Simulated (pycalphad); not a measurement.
All values are pycalphad results on the COST 507 light-alloy database (1999) (1 atm), not direct measurements. The data set is of 1999 and partly superseded. Diffusion is slow at the low end, where real alloys seldom reach equilibrium.

Q: How does the equilibrium phase assembly of Y-0.43Cu (at.%) change on cooling from 1950 K to 525 K?

A: 
```json
[
 {"T (K)": "1789.1", "phases above": "liquid", "phases below": "bcc + liquid"},
 {"T (K)": "1752.0", "phases above": "bcc + liquid", "phases below": "hcp + liquid"},
 {"T (K)": "1070.0", "phases above": "hcp + liquid", "phases below": "CUY + hcp"}
]
```
Changes were sought between steps of 75 K, so a narrower field can be missed.

Database names, with the compositions (at.%) that they take in these runs: CUY: Y 50 Cu 50.
